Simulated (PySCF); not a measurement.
Gas-phase reaction: 4 SiCl3 + 3 SiCl2F2 ⇌ 6 SiCl3F + Si

Method: PySCF energies (xtb for GFN2) plus ideal-gas RRHO corrections (1 bar). † marks an energy on the PBE0/def2-TZVP geometry and frequencies; other levels use their own. 6-31G* has spherical d functions here. Open shells (unrestricted): SiCl3 (multiplicity 2), Si (multiplicity 3); the rest are closed-shell singlets. GFN2 has no spin-polarisation term. Spin-orbit splitting is ignored; it lowers the true energy and changes the entropy of Si. B3LYP is the form with VWN-RPA correlation.

| level | ΔH°(298 K), kJ |
|---|---|
| B3LYP/6-31G* | … |
| B3LYP/def2-TZVP† | -168 |
| GFN2-xTB | -91 |
| HF/6-31G* | … |
| HF/def2-TZVP† | -177 |
| PBE/def2-SVP | -161 |
| PBE0/def2-SVP† | -193 |
| PBE0/def2-TZVP | -172 |
| LDA/def2-TZVP† | … |
| ωB97M-V/def2-TZVP† | -245 |
| ωB97X-V/def2-TZVP† | … |

Task: Complete the blanks.

Result: 
- B3LYP/6-31G*, ΔH°(298 K), kJ: -182
- HF/6-31G*, ΔH°(298 K), kJ: -193
- LDA/def2-TZVP†, ΔH°(298 K), kJ: -174
- ωB97X-V/def2-TZVP†, ΔH°(298 K), kJ: -229
